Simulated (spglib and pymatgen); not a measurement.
```cif
data_Nb4O16Sb4
_chemical_formula_sum 'Nb4 Sb4 O16'
_space_group_name_H-M_alt 'Pna21'
_space_group_IT_number 33
_space_group_name_Hall 'P 2c -2n'
_cell_length_a 5.57869
_cell_length_b 4.95855
_cell_length_c 11.90310
_cell_angle_alpha 90.000
_cell_angle_beta 90.000
_cell_angle_gamma 90.000
loop_
_atom_site_label
_atom_site_type_symbol
_atom_site_symmetry_multiplicity
_atom_site_Wyckoff_symbol
_atom_site_fract_x
_atom_site_fract_y
_atom_site_fract_z
_atom_site_occupancy
Nb1 Nb 4 a 0.39346 0.48582 0.00217 1
Sb1 Sb 4 a 0.45993 0.04847 0.25490 1
O1 O 4 a 0.14478 0.78823 0.04174 1
O2 O 4 a 0.14614 0.16566 0.33850 1
O3 O 4 a 0.31878 0.33346 0.15024 1
O4 O 4 a 0.07109 0.30613 0.93755 1
```

Question: Describe the stacking of atomic layers parallel to (001) and the surface mesh of an ideal cut.

Answer: Surface mesh 4.959 Å × 5.579 Å, angle 90.0°, area 27.66 Å². The stacking repeats (up to a lateral shift) every 11.903 Å. Layers (atoms within 0.1 Å grouped), per mesh:

```tsv
layer	height (Å)	atoms	formal charge	gap to next (Å)
1	0.00	O2	-4	1.25
2	1.25	Sb2	+6	1.00
3	2.24	O2	-4	1.18
4	3.42	O2	-4	0.77
5	4.19	Nb2	+10	0.47
6	4.66	O2	-4	1.29
7	5.95	O2	-4	1.25
8	7.20	Sb2	+6	1.00
9	8.19	O2	-4	1.18
10	9.37	O2	-4	0.77
11	10.14	Nb2	+10	0.47
12	10.61	O2	-4	1.29
```

With formal charges Nb +5, Sb +3, O -2: every repeat unit of whole layers carries a dipole, Tasker type III (polar); the ideal cut needs charge compensation.

Structure: Materials Project mp-3491, relaxed with DFT. Analysis: spglib and pymatgen, 0.01 Å.
